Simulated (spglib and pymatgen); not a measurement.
# ZnSeO₃: one structure

Space group Pbca (No. 61); a = 6.2157 Å, b = 12.0121 Å, c = 7.2144 Å, α = 90.00°, β = 90.00°, γ = 90.00°

| atom | site | symmetry | x | y | z |
|---|---|---|---|---|---|
| Zn | 8c | 1 | 0.3648 | 0.4048 | 0.1080 |
| Se | 8c | 1 | 0.3905 | 0.1430 | 0.0454 |
| O | 8c | 1 | 0.0193 | 0.4070 | 0.1525 |
| O | 8c | 1 | 0.1580 | 0.0657 | 0.0305 |
| O | 8c | 1 | 0.2998 | 0.2329 | 0.4651 |

Task: Which lines does a powder of this crystal give with Cu Kα radiation (λ = 1.54184 Å)?

Result: Simulated powder pattern, Cu Kα, λ = 1.54184 Å (kinematic, ideal powder, no thermal factors, no anomalous dispersion; the 30 strongest lines at most, above 1 %, up to 2θ = 90°):

```json
[
 {"2θ (°)": "19.23", "I/Imax (%)": "25", "hkl": "(021)"},
 {"2θ (°)": "24.68", "I/Imax (%)": "91", "hkl": "(002)"},
 {"2θ (°)": "28.61", "I/Imax (%)": "67", "hkl": "(102)"},
 {"2θ (°)": "29.28", "I/Imax (%)": "46", "hkl": "(131)"},
 {"2θ (°)": "29.58", "I/Imax (%)": "30", "hkl": "(112)"},
 {"2θ (°)": "29.69", "I/Imax (%)": "100", "hkl": "(210)"},
 {"2θ (°)": "29.75", "I/Imax (%)": "70", "hkl": "(040)"},
 {"2θ (°)": "32.29", "I/Imax (%)": "18", "hkl": "(041)"},
 {"2θ (°)": "35.45", "I/Imax (%)": "11", "hkl": "(141)"},
 {"2θ (°)": "36.51", "I/Imax (%)": "20", "hkl": "(132)"},
 {"2θ (°)": "36.60", "I/Imax (%)": "31", "hkl": "(230)"},
 {"2θ (°)": "38.98", "I/Imax (%)": "36", "hkl": "(212)"},
 {"2θ (°)": "39.03", "I/Imax (%)": "14", "hkl": "(042)"},
 {"2θ (°)": "41.75", "I/Imax (%)": "37", "hkl": "(142)"},
 {"2θ (°)": "43.05", "I/Imax (%)": "26", "hkl": "(123)"},
 {"2θ (°)": "47.86", "I/Imax (%)": "12", "hkl": "(250)"},
 {"2θ (°)": "48.50", "I/Imax (%)": "11", "hkl": "(043)"},
 {"2θ (°)": "50.82", "I/Imax (%)": "15", "hkl": "(302)"},
 {"2θ (°)": "53.44", "I/Imax (%)": "10", "hkl": "(114)"},
 {"2θ (°)": "54.57", "I/Imax (%)": "14", "hkl": "(252)"},
 {"2θ (°)": "56.11", "I/Imax (%)": "18", "hkl": "(332)+(261)"},
 {"2θ (°)": "57.13", "I/Imax (%)": "20", "hkl": "(171)"},
 {"2θ (°)": "59.49", "I/Imax (%)": "12", "hkl": "(400)"},
 {"2θ (°)": "60.00", "I/Imax (%)": "9.7", "hkl": "(342)"},
 {"2θ (°)": "61.01", "I/Imax (%)": "11", "hkl": "(323)"},
 {"2θ (°)": "61.83", "I/Imax (%)": "10.0", "hkl": "(144)"},
 {"2θ (°)": "65.22", "I/Imax (%)": "15", "hkl": "(181)"},
 {"2θ (°)": "66.66", "I/Imax (%)": "12", "hkl": "(025)"},
 {"2θ (°)": "67.92", "I/Imax (%)": "11", "hkl": "(440)"},
 {"2θ (°)": "74.47", "I/Imax (%)": "11", "hkl": "(273)"}
]
```

The structure is the DFT-relaxed one (GGA, GGA+U or r2SCAN) of Materials Project entry mp-5338. (spglib and pymatgen; tolerance 0.01 Å.)
